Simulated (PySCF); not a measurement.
Gas-phase reaction: SnH2 + 2 Br2 + 2 N → SnBr4 + N2H2

Method: PySCF energies (xtb for GFN2) plus ideal-gas RRHO corrections (1 bar). † marks an energy on the PBE0/def2-TZVP geometry and frequencies; other levels use their own. MP2 freezes the core. Open shells (unrestricted): N (multiplicity 4); the rest are closed-shell singlets. GFN2 has no spin-polarisation term. B3LYP is the form with VWN-RPA correlation. Sn: scalar-relativistic def2 core potential, no spin-orbit coupling. Br: all electrons, no relativistic terms. SnH2: computed as isolated molecules; such fragments, hydroxides, amides, oligomers or adducts are transient or little studied in the gas. MP2 isn't extrapolated to the basis-set limit; its ΔH°(298 K) is -1362.8 kJ in def2-SVP and -1399.7 kJ in def2-TZVPP. The harmonic model lacks anharmonicity and excited electronic states, which grow with temperature; levels with a mode under 35 cm⁻¹ are left out. Soft modes under 120 cm⁻¹ make the harmonic entropy rough for SnBr4.

ΔH° and ΔS° at 298 K: B3LYP/def2-TZVP† -1330 kJ, -394 J/K; BLYP/def2-TZVP† -1338 kJ, -394 J/K; GFN2-xTB -1821 kJ, -376 J/K; MP2/def2-SVP† -1363 kJ, -394 J/K; MP2/def2-TZVPP† -1400 kJ, -394 J/K; PBE0/def2-QZVP† -1376 kJ, -394 J/K.

**Question.** With the heat capacities included, give log10 K (1 bar) at 500, 600, 1600, 1800, 2500 K from B3LYP/def2-TZVP†, BLYP/def2-TZVP†, GFN2-xTB, MP2/def2-SVP†, MP2/def2-TZVPP†, PBE0/def2-QZVP†.

**Answer.** 
| T (K) | B3LYP/def2-TZVP† | BLYP/def2-TZVP† | GFN2-xTB | MP2/def2-SVP† | MP2/def2-TZVPP† | PBE0/def2-QZVP† |
|---|---|---|---|---|---|---|
| 500 | 118.4 | 119.1 | 170.5 | 121.7 | 125.6 | 123.1 |
| 600 | 95.2 | 95.8 | 138.7 | 98.0 | 101.2 | 99.1 |
| 1600 | 22.6 | 22.8 | 39.5 | 23.6 | 24.8 | 24.1 |
| 1800 | 17.7 | 18.0 | 32.9 | 18.7 | 19.7 | 19.1 |
| 2500 | 7.0 | 7.1 | 18.1 | 7.6 | 8.4 | 7.9 |
